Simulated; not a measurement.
Job for the program: U-CCSD(T)/cc-pVQZ on C2H4 (SMILES [CH]C), 2S+1 = 1, a spin state set in the input, which need not be the lowest, at the other state's geometry.

Input for the program:
```yaml
crystal:
  periodic: [false, false, false]
  atoms:
    - {symbol: C, position_ang: [0.79329872, -0.28875138, -0.10908271]}
    - {symbol: C, position_ang: [-0.59406081, 0.13850412, 0.04367136]}
    - {symbol: H, position_ang: [1.75275096, 0.14105003, 0.13999969]}
    - {symbol: H, position_ang: [-0.86476418, 0.29819627, 1.09750157]}
    - {symbol: H, position_ang: [-1.28308490, -0.61377953, -0.35217557]}
    - {symbol: H, position_ang: [-0.80032936, 1.07601678, -0.49285759]}
basis:
  gaussian:
    orbitals: cc-pVQZ
correlation: {method: ccsd_t, electrons: outside_noble_gas}
scf: {omitted_lower_state_checks: [cluster_reference]}
magnetization: {spin_polarized: true, initial_magnetization: 0}
```

It printed:

```
WARN dft: RAYON_NUM_THREADS=2 ignored (pool sized by the plan → 2); use --threads N
Functional definition: HF
these checks for a lower state are left out or cut short: cluster_reference
integrals: 2.07 GiB planned
1317 factors; integrals over basis functions are off by at most 1.1e-3 eV
mean field: 0.84 GiB planned
mean field evaluation 1: about -2119.2271 eV, gradient 1.6e1 eV
mean field evaluation 2: about -2119.2273 eV, gradient 1.6e1 eV
mean field evaluation 4: about -2120.8109 eV, gradient 1.7e0 eV
mean field evaluation 8: about -2120.8476 eV, gradient 1.1e-1 eV
mean field evaluation 16: about -2121.7474 eV, gradient 9.6e-2 eV
mean field evaluation 32: about -2121.4760 eV, gradient 8.8e-3 eV
mean field evaluation 64: about -2120.8478 eV, gradient 3.6e-4 eV
mean field -2121.74744898 eV, -77.9727805780 hartree, gradient 1.7e-6 eV, S^2 0.913726; 9 other end points of the search recorded, 0 dependent functions left out
2 core orbitals not correlated
reference -2121.74744898 eV, -77.9727805780 hartree; 6, 6 occupied and 222, 222 virtual orbitals, 1317 factors
second order -8.58933341 eV of doubles, -0.00000000 eV of singles
coupled cluster: 2.96 GiB planned
cycle   1  -9.08152608 eV  change   -4.9e-1 eV  update   6.2e-2
cycle   2  -9.34338301 eV  change   -2.6e-1 eV  update   2.5e-2
cycle   3  -9.39512337 eV  change   -5.2e-2 eV  update   1.5e-2
cycle   4  -9.40051376 eV  change   -5.4e-3 eV  update   1.0e-2
cycle   5  -9.41262358 eV  change   -1.2e-2 eV  update   7.1e-3
cycle   6  -9.41774598 eV  change   -5.1e-3 eV  update   5.3e-3
cycle   7  -9.42277858 eV  change   -5.0e-3 eV  update   4.4e-3
cycle   8  -9.42768307 eV  change   -4.9e-3 eV  update   3.6e-3
cycle   9  -9.43161129 eV  change   -3.9e-3 eV  update   2.6e-3
cycle  10  -9.43390805 eV  change   -2.3e-3 eV  update   1.1e-3
cycle  11  -9.43402834 eV  change   -1.2e-4 eV  update   4.0e-4
cycle  12  -9.43395233 eV  change    7.6e-5 eV  update   1.5e-4
cycle  13  -9.43386257 eV  change    9.0e-5 eV  update   5.7e-5
cycle  14  -9.43384393 eV  change    1.9e-5 eV  update   2.1e-5
cycle  15  -9.43384216 eV  change    1.8e-6 eV  update   9.6e-6
coupled cluster: 2.98 GiB planned
perturbative correction -0.39760317 eV, -0.0146116471 hartree
WARN: the results are in doubt because among natural orbitals the method converges to other amplitudes
Total energy: -2131.57889432 eV, -78.3340795302 hartree
In doubt: among natural orbitals the method converges to other amplitudes
Checks for a lower state left out: cluster_reference
```

The calculation finished and met its thresholds. Its determinant has ⟨S²⟩ = 0.91, a mixture of spin states.

Warnings raised: other amplitudes.

Cost: around 30 core-minutes (rough).
